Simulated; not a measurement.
**CdBr2 (layers cut from the bulk crystal): converging the G0W0 gap**

Wanted: a G0W0 gap for CdBr2 (layers cut from the bulk crystal) that is converged in bands and cutoff, or an estimate of the limit.

Program: an electronic-structure code. Level of theory: G0W0 on PBEsol, plane waves, PAW. Results are calculated unless marked as measured.

## 1. The structure

The cell holds 3 atoms: 2 Br and 1 Cd. Cell: a = 3.915 Å, b = 3.915 Å, c = 29.500 Å, α = 90.0°, β = 90.0°, γ = 120.0°. It derives from CdBr2. Vacuum lies along c.

The structure was relaxed with PBEsol-D3(BJ). The runs that relaxed it are not among those shown. The default PAW set here is soft_2. Its files were made with PBE. The Coulomb interaction is cut off across the vacuum.

## 2. 192 empty bands, screening to 36 eV

Now the one-shot GW correction: screening in the RPA, then the self-energy of the levels asked for.

File input.yaml:

```yaml
crystal:
  lattice:
    - [3.9154684007, 0.0, 0.0]
    - [-1.9577342004, 3.3908951027, 0.0]
    - [0.0, 0.0, 29.5]
  atoms:
    - { symbol: Br, position: [0.0, 0.0, 0.446605206] }
    - { symbol: Cd, position: [0.3333333333, 0.6666666667, 0.5] }
    - { symbol: Br, position: [0.6666666667, 0.3333333333, 0.553394794] }
  periodic: [true, true, false]
kpoints:
  mp_grid: { grid: [6, 6, 1] }
hamiltonian:
  xc: pbesol
scf:
  occupations: { method: fixed }
gw:
  n_empty_bands: 192
  ecut_chi: 36
  qp_bands: [v2, c2]
  qp_kpoints: band_edges
  screening: { model: contour_deformation }
```

On the command line:

```
$ dft run input.yaml --threads 4 --pin off --max-ram 17510MiB --backend cpu --events-out ev --progress --plain --runs-dir out
```

Numbers of over 12 decimals in the logs are rounded to 6 here.

What it wrote:

```text
Engine: dft, aarch64-unknown-linux-gnu
Pseudopotentials: kind: paw
Pseudopotential: Br, paw, valence charge 7, recommended cutoff 420 eV (normal), Br.paw
Pseudopotential: Cd, paw, valence charge 20, recommended cutoff 420 eV (normal), Cd.paw
Functional definition: PBEsol
  exchange = pbesol_x
  correlation = pbesol_c
Crystal: 3 atoms, lattice volume = 391.670 Å³
Basis set: ecut = 420 eV, 7755 PW (Γ)
Bands: 21, of which v1, the nominal top of the filled ones, is band 17 counted from 1 (16 counted from 0)
Symmetry: 12 space group operations
Space group: P-3m1 (ITA 164), of the structure as read, at distance tolerance 7.3e-5 Å
k-points: 7 of 36
Non-local potential: Br, projectors of the file, l = 0: 2, l = 1: 2, l = 2: 2
Non-local potential: Cd, projectors of the file, l = 0: 3, l = 1: 2, l = 2: 2, l = 3: 1
PAW form: soft (Blöchl's): semilocal exchange-correlation on the pseudo side does not see the compensation charge
PAW frozen core: Br, regenerated for the run's functional, and the local potential with it (the file was generated under x = pbe(κ = 0.804, μ = 0.219515), c = pbe(β = 0.066725))
PAW frozen core: Cd, regenerated for the run's functional, and the local potential with it (the file was generated under x = pbe(κ = 0.804, μ = 0.219515), c = pbe(β = 0.066725))
PAW one-centre angular grid: Br, 110 points (default); XC on 64 Gauss nodes
PAW one-centre angular grid: Cd, 590 points (default); XC on 64 Gauss nodes
Initial density: superposition of atomic densities (neutral atoms: chi_scale 0, normalization atom), corrected by the library's trained network
Initial wavefunctions: pseudopotential atomic-orbital guess
Functional: x = pbesol(κ = 0.804, μ = 0.123457), c = pbesol(β = 0.046)
SCF iter   1: F=—  HF=-13659.561608 eV  |F-HF|=—  |Δ(HF+E_count)|=         —  Δρ=1.61e-3  dr2=1.19e-2  ethr=1.77e-3  ⟨swp⟩=7.9  Hψ=894  notcnv=0  defer=15
preconditioner: auto → none  [insulator: Δε(μ)=3.325 eV  Ē_g=11.925 eV  n_scr=16 (ndim 8)  ℏωp=9.6 eV  f_vac=0.768  ε∞_Penn≈1.6]
SCF iter   2: F=—  HF=-13659.559893 eV  |F-HF|=—  |Δ(HF+E_count)|=   1.72e-3  Δρ=5.12e-4  dr2=9.43e-4  ethr=3.51e-5  ⟨swp⟩=4.7  Hψ=434  notcnv=0  defer=14
SCF iter   3: F=—  HF=-13659.559925 eV  |F-HF|=—  |Δ(HF+E_count)|=   3.23e-5  Δρ=2.32e-4  dr2=2.72e-4  ethr=2.77e-6  ⟨swp⟩=3.1  Hψ=301  notcnv=0  defer=14
SCF iter   4: F=—  HF=-13659.559961 eV  |F-HF|=—  |Δ(HF+E_count)|=   3.57e-5  Δρ=8.66e-5  dr2=2.45e-5  ethr=7.99e-7  ⟨swp⟩=2.6  Hψ=207  notcnv=0  defer=13
SCF iter   5: F=—  HF=-13659.559977 eV  |F-HF|=—  |Δ(HF+E_count)|=   1.64e-5  Δρ=2.05e-5  dr2=8.49e-7  ethr=7.21e-8  ⟨swp⟩=2.6  Hψ=263  notcnv=0  defer=13
SCF iter   6: F=-13659.559979 eV  HF=-13659.559979 eV  |F-HF|=1.14e-8  |Δ(HF+E_count)|=   1.10e-6  Δρ=4.13e-6  dr2=4.21e-8  ethr=2.94e-10  ⟨swp⟩=19.4  Hψ=1112  notcnv=0
SCF 1 converged in 6 iterations: F = -13659.559979 eV  dr2 = 4.21e-8
  greatest PAW one-centre occupation: 1.000 electrons in one spin orbital (limit 2), on the Cd atom at site 1 (counted from 0), in its partial waves of l = 0
NSCF: frozen V_eff on 7 k-points
G₀W₀ screening: q 1/7
[... further progress lines ...]
SCF converged after 6 iterations
Free energy (F): -13659.559979 eV
Harris-Foulkes:  -13659.559979 eV  (|F-HF|=1.14e-8)
Internal energy: -13659.559979 eV  (E = F + TS)
E sigma→0 (E₀):  -13659.559979 eV
Fermi energy:    -7.096767 eV
--- Per-component energies (eV) ---
  E_band       = -952.493937
  E_kinetic    = 771.420973
  E_local      = -52037.683971  (includes V_loc(G=0)·N_el)
  E_nonlocal   = 179.440998
  E_hartree    = 25563.587281
  E_xc         = -697.502916
  E_vxc        = -427.392143  (∫ρ·V_xc dr)
  E_paw        = -8421.248573  (= ΣΔE_a)
  E_vpaw       = -565.476893  (= ΣTr[D̂ρ^β])
  E_aug_tail   = 0.000012  (compensation charges beyond the density's cutoff)
  E_ewald      = 20981.899717
  E_core_change = 0.526500  (= ΣΔE_core)
  E_smearing   = -0.000000  (= −TS)
  E_closure    = 0.000000  (closes the sum)
  Σ components = -13659.559979   (vs F -13659.559979, Δ=0.00e0)
--- Band table (eV; the first three rows and the last of 7) ---
  k-point 0: bands = [... 13 lower, -7.5649, -7.5649, -7.0968, -7.0968, -3.7455, -1.8495 (-1.8495°), -0.2747, -0.1676]
  k-point 1: bands = [... 13 lower, -7.9352, -7.8264, -7.7586, -7.1447, -3.0350, -0.9823 (-0.9823°), -0.1693, 0.0242]
  k-point 2: bands = [... 13 lower, -8.5885, -8.3103, -7.5965, -7.2320, -2.9671, -1.0530, 0.6099, 0.9196]
  k-point 6: bands = [... 13 lower, -9.4578, -9.1785, -7.6419, -7.6419, -2.6604, 0.2225, 0.2225, 2.1264]
  ° read free of the cell's end (the report's vacuum.weakly_bound_levels)
--- G₀W₀: contour deformation, 6 samples at zero and on the imaginary axis and 3 off it, 36 q-points, 192 empty bands' worth ---
  eigenvalues of the whole cell's RPA ε∞ on this k-mesh (on a slab, of 1 + 4πα/V) = 1.1510, 1.7018, 1.7018; static W/v taken at q = 0 is 0.723447
  gw.qp_kpoints: band_edges: 7 of 7 stored k-points solved, in 1 pass; an edge of the gap read off the rows below is read off those points alone
    ik  band        ε_KS         Σx   Σc(E_QP)       V_xc       Z   E_QP_lin       E_QP  E_QP is
     0    16     -7.0968   -21.5414     2.5217   -18.1255  0.7908    -8.0044    -7.9909  root
     0    17     -7.0968   -21.5414     2.5217   -18.1255  0.7908    -8.0044    -7.9909  root
     0    18     -3.7455    -9.3467    -2.6886   -13.3964  0.8333    -2.3639    -2.3845  root
     0    19     -1.8495    -5.9921    -3.0929   -10.2860  0.8363    -0.6301    -0.6486  root
     1    16     -7.7586   -20.3358     2.5838   -16.7359  0.7839    -8.7953    -8.7746  root
     1    17     -7.1447   -21.2511     2.5163   -17.8380  0.7900    -8.0551    -8.0415  root
     1    18     -3.0350   -10.4457    -2.7981   -14.7986  0.8232    -1.4485    -1.4801  root
     1    19     -0.9823    -5.9588    -3.0649   -10.2417  0.8333     0.2586     0.2356  root
     2    16     -7.5965   -20.5323     2.6510   -16.8595  0.7836    -8.6388    -8.6181  root
     2    17     -7.2320   -21.2400     2.5464   -17.7708  0.7889    -8.1696    -8.1548  root
     2    18     -2.9671   -10.0312    -2.9608   -14.6412  0.8203    -1.2806    -1.3179  root
     2    19     -1.0530    -5.8946    -3.0557   -10.1726  0.8342     0.1915     0.1692  root
     3    16     -7.4871   -21.0409     2.6532   -17.3666  0.7855    -8.5283    -8.5082  root
     3    17     -7.2728   -21.3192     2.5657   -17.8160  0.7885    -8.2258    -8.2103  root
     3    18     -3.3349    -9.4589    -2.8858   -13.9237  0.8247    -1.7242    -1.7559  root
     3    19     -1.1305    -6.1957    -3.1150   -10.5825  0.8316     0.1644     0.1412  root
     4    16     -7.6170   -20.6666     2.5792   -17.0993  0.7850    -8.6238    -8.6050  root
     4    17     -7.4696   -20.5798     2.5913   -17.0111  0.7858    -8.4648    -8.4469  root
     4    18     -2.6285   -10.9747    -3.0054   -15.7172  0.8145    -0.8459    -0.8915  root
     4    19     -0.3292    -5.3366    -2.8402    -9.3170  0.8376     0.8332     0.8110  root
     5    16     -7.6868   -20.6568     2.6320   -17.0093  0.7833    -8.7227    -8.7022  root
     5    17     -7.4389   -20.9484     2.6232   -17.3284  0.7860    -8.4544    -8.4357  root
     5    18     -2.8508   -10.2436    -2.9611   -14.8936  0.8181    -1.1213    -1.1619  root
     5    19     -0.3972    -6.6234    -3.1808   -11.1461  0.8247     0.9763     0.9448  root
     6    16     -7.6419   -20.6728     2.6568   -16.9931  0.7830    -8.6855    -8.6647  root
     6    17     -7.6419   -20.6728     2.6568   -16.9931  0.7830    -8.6855    -8.6647  root
     6    18     -2.6604   -10.4064    -3.0143   -15.1525  0.8155    -0.8834    -0.9286  root
     6    19      0.2225    -6.7471    -3.3086   -11.4668  0.8150     1.6674     1.6336  root
```

Elapsed: 31 s, on 4 threads of Arm Neoverse V2, shared host; peak memory 1.4 GiB.

The column dr2 measures how far the density is from self-consistency, as an energy; F and HF (Harris–Foulkes) agree once it is small.

Numbers from this step:

```yaml
bands_summed: 209
plane_waves_in_the_screening_matrix: 167
q_points_in_the_mesh: 36
g0w0_gap_on_the_mesh: 5.606 eV
k_of_the_valence_top: 0, 0, 0
k_of_the_conduction_bottom: 0, 0, 0
starting_gap_on_the_mesh: 3.351 eV
z_at_the_valence_top: 0.7908
z_at_the_conduction_bottom: 0.8333
least_direct_g0w0_gap_on_the_computed_points: 5.606 eV
```

The gap on the mesh goes from 3.35 eV to 5.61 eV, a correction of +2.26 eV. Between the two edge states, bare exchange in place of the xc potential would open the gap by 7.47 eV, and correlation takes back 5.21 eV.

## 3. 466 empty bands, screening to 65 eV

Bands and screening cutoff are moved together, since each hides the error of the other.

Edit input.yaml of step 2 so:

```diff
@@ -16,5 +16,6 @@
   occupations: { method: fixed }
+  convergence: { dr2_threshold: 1.0e-10 }
 gw:
-  n_empty_bands: 192
-  ecut_chi: 36
+  n_empty_bands: 466
+  ecut_chi: 65.0
   qp_bands: [v2, c2]
```

What it wrote:

```text
[...]
Crystal: 3 atoms, lattice volume = 391.670 Å³
Basis set: ecut = 420 eV, 7755 PW (Γ)
Bands: 21, of which v1, the nominal top of the filled ones, is band 17 counted from 1 (16 counted from 0)
Symmetry: 12 space group operations
[...]
k-points: 7 of 36
[...]
SCF iter   1: F=—  HF=-13659.561608 eV  |F-HF|=—  |Δ(HF+E_count)|=         —  Δρ=1.61e-3  dr2=1.19e-2  ethr=1.77e-3  ⟨swp⟩=7.9  Hψ=894  notcnv=0  defer=15
[...]
SCF iter   8: F=-13659.559979 eV  HF=-13659.559979 eV  |F-HF|=4.00e-11  |Δ(HF+E_count)|=  6.58e-10  Δρ=2.06e-7  dr2=8.14e-11  ethr=1.00e-12  ⟨swp⟩=17.4  Hψ=1239  notcnv=0
SCF 1 converged in 8 iterations: F = -13659.559979 eV  dr2 = 8.14e-11
[...]
NSCF: frozen V_eff on 7 k-points
G₀W₀ screening: q 1/7
[... further progress lines ...]
SCF converged after 8 iterations
Free energy (F): -13659.559979 eV
[...]
Internal energy: -13659.559979 eV  (E = F + TS)
E sigma→0 (E₀):  -13659.559979 eV
Fermi energy:    -7.096912 eV
[...]
--- Band table (eV; the first three rows and the last of 7) ---
  k-point 0: bands = [... 13 lower, -7.5651, -7.5651, -7.0969, -7.0969, -3.7457, -1.8498 (-1.8498°), -0.2753, -0.1682]
  k-point 1: bands = [... 13 lower, -7.9353, -7.8265, -7.7588, -7.1449, -3.0352, -0.9825 (-0.9825°), -0.1698, 0.0236]
  k-point 2: bands = [... 13 lower, -8.5886, -8.3104, -7.5967, -7.2322, -2.9673, -1.0532, 0.6096, 0.9190]
  k-point 6: bands = [... 13 lower, -9.4580, -9.1786, -7.6421, -7.6421, -2.6606, 0.2223, 0.2223, 2.1262]
  ° read free of the cell's end (the report's vacuum.weakly_bound_levels)
[...]
bands read: the sum over 483 bands ends inside a degenerate multiplet in 1 slot, whose members it reads at an even weight; the widest, k=0: bands 483 to 484 (counted from 1) at 1/2 each
[...]
0    16     -7.0969   -21.5413     2.3164   -18.1254  0.7839    -8.2170    -8.1963  root
     0    17     -7.0969   -21.5413     2.3164   -18.1254  0.7839    -8.2170    -8.1963  root
     0    18     -3.7457    -9.3467    -2.9224   -13.3964  0.8290    -2.6053    -2.6184  root
     0    19     -1.8498    -5.9921    -3.2591   -10.2861  0.8348    -0.8018    -0.8149  root
     1    16     -7.7588   -20.3357     2.4083   -16.7358  0.7779    -8.9793    -8.9503  root
     1    17     -7.1449   -21.2510     2.3074   -17.8379  0.7831    -8.2716    -8.2504  root
     1    18     -3.0352   -10.4457    -3.0916   -14.7986  0.8181    -1.7547    -1.7739  root
     1    19     -0.9825    -5.9586    -3.2475   -10.2414  0.8315     0.0683     0.0527  root
[...]
6    16     -7.6421   -20.6727     2.4710   -16.9931  0.7772    -8.8803    -8.8507  root
     6    17     -7.6421   -20.6727     2.4710   -16.9931  0.7772    -8.8803    -8.8507  root
     6    18     -2.6606   -10.4064    -3.3765   -15.1525  0.8104    -1.2653    -1.2911  root
     6    19      0.2223    -6.7471    -3.5403   -11.4669  0.8121     1.4276     1.4018  root
```

The job ended after 2.4 min (4 threads; peak memory 3 GiB).

Numbers from this step:

```
bands summed                                 : 483
plane waves in the screening matrix          : 501
q-points in the mesh                         : 36
G0W0 gap on the mesh                         : 5.578 eV
k of the valence top                         : 0, 0, 0
k of the conduction bottom                   : 0, 0, 0
starting gap on the mesh                     : 3.351 eV
Z at the valence top                         : 0.7839
Z at the conduction bottom                   : 0.8290
least direct G0W0 gap on the computed points : 5.578 eV
```

Against the run with 6×6×1 mesh, 192 empty bands, screening to 36 eV, the gap moves by −0.03 eV.

## 4. The runs together

Times are wall times on 4 threads of Arm Neoverse V2, shared host, good to a factor of about two.

| mesh | files | frequency | bands summed | cutoff (eV) | start (eV) | G0W0 (eV) | time | host memory (GiB) |
| --- | --- | --- | --- | --- | --- | --- | --- | --- |
| 6×6×1 | default PAW | contour deformation | 209 | 36 | 3.351 | 5.606 | 31 s | 1.4 |
| 6×6×1 | default PAW | contour deformation | 483 | 65 | 3.351 | 5.578 | 2.4 min | 3.0 |

How the two edges are built up, in eV (the quasiparticle level is the starting level plus Σx plus Σc less Vxc):

| run | edge | start | Σx | Σc | Vxc | Z | QP |
| --- | --- | --- | --- | --- | --- | --- | --- |
| 209 bands | valence top | -7.10 | -21.54 | 2.52 | -18.13 | 0.79 | -7.99 |
| 209 bands | conduction bottom | -3.75 | -9.35 | -2.69 | -13.40 | 0.83 | -2.38 |
| 483 bands | valence top | -7.10 | -21.54 | 2.32 | -18.13 | 0.78 | -8.20 |
| 483 bands | conduction bottom | -3.75 | -9.35 | -2.92 | -13.40 | 0.83 | -2.62 |

## 5. Results

```json
{
 "209 bands, 36 eV": "5.606 eV",
 "483 bands, 65 eV": "5.578 eV",
 "estimated limit in bands and cutoff": "5.56 eV",
 "mesh and start": "6×6×1, PBEsol"
}
```

**Reading.** A line in one over the bands through the two rungs gives 5.56 eV, −0.02 eV from the top rung; with two points alone it is an unchecked estimate. The rungs stand 0.05 eV (209 bands) and 0.02 eV (483 bands) from it. From 209 to 483 bands the gap moves by −0.03 eV while the time grows 4.8-fold. Σc changes by −0.21 eV at the valence top and −0.23 eV at the conduction bottom, so the levels themselves move more than the gap between them. The mesh in the plane is coarse for a sheet; gap and any exciton binding can still move on denser ones. The many-body steps are scalar-relativistic: spin-orbit coupling is not in them.

[Paths, hosts, dates, memory and timing lines, banners, echoed tables and standing remarks are left out of the program output.]

[Logs are printed without paths, hosts, clocks, repeated set-up lines and the standing remarks that a program may print on its own settings, such as how far it seeks lower states.]

[Runs of the session that timed out or met a known fault of the program may be left out.]

[Cells called generated may have been cut or substituted from an entry of the Crystallography Open Database or the Materials Project.]

[Hosts, paths, dates, database ids (printed as entryN), source tags and the programs' standing remarks are cut or masked in the printed files.]
